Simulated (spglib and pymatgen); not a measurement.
**HoAl4Ni in Cmcm**

```cif
data_Al16Ho4Ni4
_chemical_formula_sum 'Ho4 Al16 Ni4'
_space_group_name_H-M_alt 'Cmcm'
_space_group_IT_number 63
_space_group_name_Hall '-C 2c 2'
_cell_length_a 4.03765
_cell_length_b 15.27529
_cell_length_c 6.54878
_cell_angle_alpha 90.000
_cell_angle_beta 90.000
_cell_angle_gamma 90.000
loop_
_atom_site_label
_atom_site_type_symbol
_atom_site_symmetry_multiplicity
_atom_site_Wyckoff_symbol
_atom_site_fract_x
_atom_site_fract_y
_atom_site_fract_z
_atom_site_occupancy
Ho1 Ho 4 c 0.00000 0.11816 0.25000 1
Al1 Al 4 b 0.00000 0.50000 0.00000 1
Al2 Al 4 c 0.00000 0.07642 0.75000 1
Al3 Al 8 f 0.00000 0.31112 0.05301 1
Ni1 Ni 4 c 0.00000 0.22637 0.75000 1
```

Problem. What layers does a cut along (010) meet, and what is the surface unit cell?

Solution. Surface mesh 4.038 Å × 6.549 Å, angle 90.0°, area 26.44 Å². The stacking repeats (up to a lateral shift) every 7.638 Å. Layers (atoms within 0.1 Å grouped), per mesh:

| layer | height (Å) | atoms | gap to next (Å) |
|---|---|---|---|
| 1 | 0.00 | Al | 0.64 |
| 2 | 0.64 | Ho | 1.08 |
| 3 | 1.72 | Al2 | 0.57 |
| 4 | 2.29 | Ni | 0.72 |
| 5 | 3.01 | Ni | 0.57 |
| 6 | 3.59 | Al2 | 1.08 |
| 7 | 4.67 | Ho | 0.64 |
| 8 | 5.30 | Al | 1.17 |
| 9 | 6.47 | Al2 | 1.17 |

The structure is the DFT-relaxed one (GGA, GGA+U or r2SCAN) of Materials Project entry mp-16504. (spglib and pymatgen; tolerance 0.01 Å.)
